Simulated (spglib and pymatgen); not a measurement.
## NdAgAs2 in P4/nmm

Space group P4/nmm, origin choice 1 (No. 129); a = 4.031 Å, b = 4.031 Å, c = 10.704 Å, α = 90.00°, β = 90.00°, γ = 90.00°

| atom | site | symmetry | x | y | z |
|---|---|---|---|---|---|
| Nd | 2c | 4mm | 0.0000 | 0.5000 | 0.2724 |
| Ag | 2a | -4m2 | 0.0000 | 0.0000 | 0.0000 |
| As | 2c | 4mm | 0.5000 | 0.0000 | 0.1756 |
| As | 2b | -4m2 | 0.5000 | 0.5000 | 0.5000 |

### Question
Expand the sites to the full conventional cell.

### Answer
8 atoms, in fractional coordinates:

| atom | x | y | z |
|---|---|---|---|
| Nd | 0.0000 | 0.5000 | 0.2724 |
| Nd | 0.5000 | 0.0000 | 0.7276 |
| Ag | 0.0000 | 0.0000 | 0.0000 |
| Ag | 0.5000 | 0.5000 | 0.0000 |
| As | 0.0000 | 0.5000 | 0.8244 |
| As | 0.5000 | 0.0000 | 0.1756 |
| As | 0.0000 | 0.0000 | 0.5000 |
| As | 0.5000 | 0.5000 | 0.5000 |

Coordinates from mp-10816 of the Materials Project (computed, not measured). By spglib and pymatgen, symprec 0.01 Å.
